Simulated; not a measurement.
One start relaxed at several levels (unnamed code in def2-SVP; PBE unrestricted, r2SCAN unrestricted, PBE0 unrestricted): Ti(OMe)4, multiplicity 1.

```xyz
21

Ti     0.4064    -0.0256     0.1722
O     -1.2852     0.2387     0.4199
C     -1.8467     0.6511     1.6342
H     -1.3991     1.5360     1.9703
H     -2.9201     0.8226     1.4935
H     -1.7537    -0.1582     2.3576
O      0.6036    -0.8087    -1.3538
C     -0.2543    -0.7241    -2.4186
H     -0.2410     0.2532    -2.9311
H      0.0414    -1.5087    -3.1876
H     -1.3000    -0.9658    -2.1026
O      1.0562    -0.9658     1.4903
C      1.0892    -2.3741     1.4622
H      1.6484    -2.7591     0.5765
H      1.5889    -2.7179     2.4028
H      0.0789    -2.7632     1.4964
O      1.1659     1.5533     0.2179
C      0.8694     2.4718    -0.7240
H     -0.1906     2.6307    -0.7847
H      1.3559     3.4618    -0.4934
H      1.2865     2.1520    -1.6978
```
Charge 0, spin multiplicity 1.

Bonds are judged by distance (1.2 times the sum of covalent radii, 1.32 for bridging hydrogen, 1.5 where pieces are held stiffly; atoms across a flat four-ring of two O, N, S or halogen bridges, and doubly bridged s-block atoms, are not joined).

```tsv
level	first stationary point	lowering from it (kcal/mol)	final structure	point group	C–O bonds (Å)	O–Ti bonds (Å)	C–H bonds (Å)	lowest mode (cm⁻¹)	rough cost (core-s, shared machine)
PBE	minimum	0.0	lost Ti–C, Ti–C, Ti–C, Ti–C, centre tetrahedral (bonds: 12 C–H, 4 C–O, 4 O–Ti)	S4	1.395	1.802 to 1.803	1.115 to 1.116	33	2000
r2SCAN	minimum	0.0	lost Ti–C, Ti–C, Ti–C, Ti–C, centre tetrahedral (bonds: 12 C–H, 4 C–O, 4 O–Ti)	S4	1.392	1.793	1.106 to 1.107	29	4000
PBE0	minimum	0.0	lost Ti–C, Ti–C, Ti–C, Ti–C, centre tetrahedral (bonds: 12 C–H, 4 C–O, 4 O–Ti)	S4	…	…	…	29	6000
```

### Question
Estimate the withheld PBE0 entries.

### Answer

- PBE0, C–O bonds (Å): 1.382
- PBE0, O–Ti bonds (Å): 1.778
- PBE0, C–H bonds (Å): 1.105 to 1.106

No other multiplicity that converged ends lower. At the end point <S²> = 0.00.
